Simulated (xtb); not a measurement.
xtb input (GFN2-xTB):

```bash
xtb mol.xyz --gfn 2 --ohess tight --chrg 0 --uhf 0
```
mol.xyz:
```
12

O      0.01317578     1.59861339    -0.22687651
C     -0.00843437     0.28109661     0.32184814
H      0.84678562     2.03878453     0.08829625
H      0.00425930     0.30465155     1.45925100
C     -1.32759653    -0.32552576    -0.14713201
C      1.17184567    -0.50092629    -0.12441317
H     -1.32699184    -0.33349253    -1.20238541
H      1.17348456    -0.58288922    -1.19610177
H     -2.14663007     0.34967079     0.25674417
H      2.12107266    -0.01088915     0.18595813
H     -1.45930156    -1.32412405     0.31661973
H      1.12528980    -1.50847058     0.25847182
```

Output:

```
           -------------------------------------------------
          |                Calculation Setup                |
           -------------------------------------------------

           -------------------------------------------------
          |                 G F N 2 - x T B                 |
           -------------------------------------------------

        Reference                      10.1021/acs.jctc.8b01176
      * Hamiltonian:
        H0-scaling (s, p, d)           1.850000    2.230000    2.230000
        zeta-weighting                 0.500000
      * Dispersion:
        s8                             2.700000
        a1                             0.520000
        a2                             5.000000
        s9                             5.000000
      * Repulsion:
        kExp                           1.500000    1.000000
        rExp                           1.000000
      * Coulomb:
        alpha                          2.000000
        third order                    shell-resolved
        anisotropic                    true
        a3                             3.000000
        a5                             4.000000
        cn-shift                       1.200000
        cn-exp                         4.000000
        max-rad                        5.000000

          ...................................................
          :                      SETUP                      :
          :.................................................:
          :  # basis functions                  24          :
          :  # atomic orbitals                  24          :
          :  # shells                           16          :
          :  # electrons                        26          :
          :  max. iterations                   250          :
          :  Hamiltonian                  GFN2-xTB          :
          :  restarted?                      false          :
          :  GBSA solvation                  false          :
          :  PC potential                    false          :
          :  electronic temp.          300.0000000     K    :
          :  accuracy                    1.0000000          :
          :  -> integral cutoff          0.2500000E+02      :
          :  -> integral neglect         0.1000000E-07      :
          :  -> SCF convergence          0.1000000E-05 Eh   :
          :  -> wf. convergence          0.1000000E-03 e    :
          :  Broyden damping             0.4000000          :
          :  net charge                          0          :
          :  unpaired electrons                  0          :
          ...................................................

 iter      E             dE          RMSdq      gap      omega  full diag
   1    -14.6853249 -0.146853E+02  0.336E+00   12.23       0.0  T
   2    -14.7160279 -0.307030E-01  0.184E+00   11.91       1.0  T
   3    -14.7167537 -0.725771E-03  0.812E-01   11.98       1.0  T
   4    -14.7171607 -0.406986E-03  0.159E-01   11.95       1.0  T
   5    -14.7172250 -0.643102E-04  0.703E-02   11.97       1.0  T
   6    -14.7172263 -0.133678E-05  0.108E-02   11.98       2.7  T
[...]
     5   6 C       11   1 H                                       1.0861753
     6   6 C       12   1 H                                       1.0864866

 * 4 distinct bonds (by element types)

   Z      Z             #   av. dist./Å        max./Å        min./Å
   1 H    6 C           7     1.0896008     1.1043723     1.0861753
   6 C    6 C           2     1.5265017     1.5286793     1.5243241
   1 H    8 O           1     0.9629092     0.9629092     0.9629092
   6 C    8 O           1     1.4156070     1.4156070     1.4156070

           -------------------------------------------------
          |               Frequency Printout                |
           -------------------------------------------------
 projected vibrational frequencies (cm⁻¹)
eigval :       -0.00    -0.00    -0.00     0.00     0.00     0.00
eigval :      176.42   223.16   292.16   353.19   397.07   479.49
eigval :      865.52   938.45   968.22   980.58  1082.02  1154.69
eigval :     1178.58  1247.85  1326.87  1353.09  1397.71  1409.33
eigval :     1474.21  1488.69  1492.76  1500.26  2818.26  3014.79
eigval :     3037.56  3044.04  3047.69  3049.59  3054.69  3556.14
 reduced masses (amu)
   1:  8.98   2: 12.37   3: 11.37   4: 11.72   5:  9.61   6: 10.11   7:  1.30   8:  1.89
   9:  1.96  10:  8.47  11: 10.12  12:  8.77  13:  9.25  14:  2.97  15:  4.75  16:  6.88
  17:  5.82  18:  6.94  19:  8.08  20:  3.56  21:  3.31  22:  4.90  23:  3.76  24:  3.24
  25:  1.57  26:  1.58  27:  1.56  28:  1.57  29:  1.72  30:  1.78  31:  1.68  32:  1.68
  33:  1.82  34:  1.66  35:  1.69  36:  1.87
 IR intensities (km·mol⁻¹)
   1:  0.35   2:  0.10   3:  0.10   4:  0.56   5:  1.57   6:  1.04   7:  1.58   8:  0.09
   9:154.50  10:  1.94  11: 11.04  12:  5.60  13:  3.95  14:  0.94  15: 10.02  16: 13.70
  17: 26.00  18: 30.21  19: 69.88  20: 74.89  21: 28.68  22: 29.03  23: 15.25  24:  5.44
  25:  0.69  26:  0.79  27:  2.16  28:  3.94  29: 96.80  30: 42.07  31: 14.93  32:  5.01
  33: 34.68  34: 53.97  35: 28.37  36:  5.23
 Raman intensities (Ä⁴*amu⁻¹)
   1:  0.00   2:  0.00   3:  0.00   4:  0.00   5:  0.00   6:  0.00   7:  0.00   8:  0.00
   9:  0.00  10:  0.00  11:  0.00  12:  0.00  13:  0.00  14:  0.00  15:  0.00  16:  0.00
  17:  0.00  18:  0.00  19:  0.00  20:  0.00  21:  0.00  22:  0.00  23:  0.00  24:  0.00
  25:  0.00  26:  0.00  27:  0.00  28:  0.00  29:  0.00  30:  0.00  31:  0.00  32:  0.00
  33:  0.00  34:  0.00  35:  0.00  36:  0.00
 output can be read by thermo (or use thermo option).
Molecule has no symmetry elements
It seems to be the C1 point group
 writing <g98.out> molden fake output.
 recommended (thermochemical) frequency scaling factor: 1.0
           -------------------------------------------------
          |             Thermodynamic Functions             |
           -------------------------------------------------

c1  symmetry found (for desy threshold:  0.10E+00) used in thermo

          ...................................................
          :                      SETUP                      :
          :.................................................:
          :  # frequencies                          30      :
          :  # imaginary freq.                       0      :
          :  linear?                             false      :
          :  only rotor calc.                    false      :
          :  symmetry                               c1      :
          :  rotational number                       1      :
          :  scaling factor                  1.0000000      :
          :  rotor cutoff                   50.0000000 cm⁻¹ :
          :  imag. cutoff                  -20.0000000 cm⁻¹ :
          :.................................................:

    mode    ω/cm⁻¹     T·S(HO)/kcal·mol⁻¹    T·S(FR)/kcal·mol⁻¹   T·S(vib)
   ------------------------------------------------------------------------
       1    176.42    -0.70540 ( 99.36%)    -0.68266 (  0.64%)    -0.70526
       2    223.16    -0.57642 ( 99.75%)    -0.61312 (  0.25%)    -0.57651
       3    292.16    -0.43572 ( 99.91%)    -0.53337 (  0.09%)    -0.43580
   ------------------------------------------------------------------------

   temp. (K)  partition function   enthalpy   heat capacity  entropy
                                   cal/mol     cal/K/mol   cal/K/mol   J/K/mol
 298.15  VIB   5.96                 1748.565     13.217      9.413
         ROT  0.473E+05              888.752      2.981     24.371
         INT  0.282E+06             2637.318     16.198     33.783
         TR   0.451E+27             1481.254      4.968     38.183
         TOT                        4118.5716    21.1664    71.9662   301.1065

       T/K    H(0)-H(T)+PV         H(T)/Eh          T*S/Eh         G(T)/Eh
   ------------------------------------------------------------------------
    298.15    0.656336E-02    0.112277E+00    0.341935E-01    0.780839E-01
   ------------------------------------------------------------------------

         :::::::::::::::::::::::::::::::::::::::::::::::::::::
         ::                  THERMODYNAMIC                  ::
         :::::::::::::::::::::::::::::::::::::::::::::::::::::
         :: total free energy         -14.483584440888 Eh   ::
         ::.................................................::
         :: total energy              -14.561668383145 Eh   ::
         :: zero point energy           0.105714039327 Eh   ::
         :: G(RRHO) w/o ZPVE           -0.027630097069 Eh   ::
         :: G(RRHO) contrib.            0.078083942257 Eh   ::
         :::::::::::::::::::::::::::::::::::::::::::::::::::::

optimized geometry written to: xtbopt.xyz

           -------------------------------------------------
          | TOTAL ENERGY              -14.561668383145 Eh   |
          | TOTAL ENTHALPY            -14.449390982220 Eh   |
          | TOTAL FREE ENERGY         -14.483584440888 Eh   |
          | GRADIENT NORM               0.000135578447 Eh/α |
          | HOMO-LUMO GAP              12.391671354574 eV   |
           -------------------------------------------------

------------------------------------------------------------------------
------------------------------------------------------------------------
 total:
 SCF:
 ANC optimizer:
Note: The following floating-point exceptions are signalling: IEEE_UNDERFLOW_FLAG IEEE_DENORMAL
normal termination of xtb
 analytical hessian:
```
